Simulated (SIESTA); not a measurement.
SIESTA 5.4.2, DFT, PBE, numerical atomic orbitals DZP, PseudoDojo PBE standard norm-conserving (rewritten from UPF to PSML): Cu2WSe4, atoms displaced (from the phase in space group 121, mp-1025340) (Cu2Se4W), 7 atoms, spin-polarised from a ferromagnetic start (1 μB on Cu, 2 μB on W), ending non-magnetic. Basis and mesh were picked for this test and aren't claimed converged.

```yaml
cell: 6.85, 6.85, 6.85 Å; 132.1, 132.1, 70.1°
distance_to_the_nearest_atom: 2.34 to 2.40 Å
task: scf
k mesh: 4×4×4
PAO.BasisSize: DZP
PAO.EnergyShift: 0.01 Ry
MeshCutoff: 300 Ry
ElectronicTemperature: 300 K
MaxSCFIterations: 200
SCF.DM.Tolerance: 0.0001
spin: polarized
Diag.ParallelOverK: true
SolutionMethod: diagon (default)
Diag.Algorithm: Divide-and-Conquer (default)
SCF.H.Tolerance: 0.001 eV (default)
SCF.Mixer.Variant: stable (default)
k-points (for each spin): 44
basis_orbitals: 129
electrons: 116
real_space_mesh: 60×60×50
```

Settings of this run: SCF.Mixer.Method = Pulay, SCF.Mixer.Weight = 0.01, SCF.Mixer.History = 6, SCF.Mix.First = true, SCF.Mix.Spin = all, SCF.Mix = Hamiltonian; 2 ranks.

```tsv
iteration	FreeEng (eV)	dDmax	dHmax (eV)
1	-25098.011208	1.367071	1.552689
2	-25226.730686	0.345653	95.077262
3	-25552.999845	0.985755	22.745179
4	-25551.246157	0.033430	22.800915
5	-25563.148495	0.268994	13.656099
6	-25561.925670	0.016873	14.722580
7	-25330.500860	0.847606	74.638262
8	-25339.919302	0.016143	72.799419
9	-25570.408393	0.640763	1.575210
10	-25564.504144	0.220077	13.793061
11	-25567.066545	0.045372	10.149412
12	-25567.576831	0.010603	9.360619
13	-25570.383074	0.156867	3.006420
14	-25564.564333	0.204316	13.459057
…	…	…	…
26	-25570.650444	0.003837	0.165884
27	-25570.651015	0.001863	0.074898
28	-25570.651278	0.001974	0.097803
29	-25570.652023	0.003084	0.086445
30	-25570.652279	0.001238	0.061067
31	-25570.652592	0.000769	0.061424
32	-25570.653835	0.003052	0.068242
33	-25570.653872	0.000187	0.068280
…	…	…	…
43	-25570.654611	0.000019	0.006085
44	-25570.654616	0.000225	0.002248
45	-25570.654617	0.000015	0.002174
46	-25570.654618	0.000191	0.002076
47	-25570.654618	0.000018	0.002048
48	-25570.654618	0.000111	0.001144
49	-25570.654618	0.000003	0.001059
50	-25570.654619	0.000045	0.000487
```

It converged after 50 SCF iterations.

Problem. Which change of one setting makes this cycle converge in far fewer steps?

Solution. Several could match; the one computed here: SCF.Mixer.Weight = 0.25 (15 SCF iterations) or SCF.Mixer.Weight = 0.35 (17 SCF iterations) or SCF.Mixer.Weight = 0.5 (18 SCF iterations), all else kept. The other changes of this size gave: SCF.Mixer.Weight = 0.8 (19); SCF.Mixer.Weight = 0.02 (35). The first change moves the result by: energy under 0.001 meV/atom, forces (largest component) 0.17 meV/Å, pressure under 0.001 GPa, site moments under 0.001 μB. Counts are of single runs.
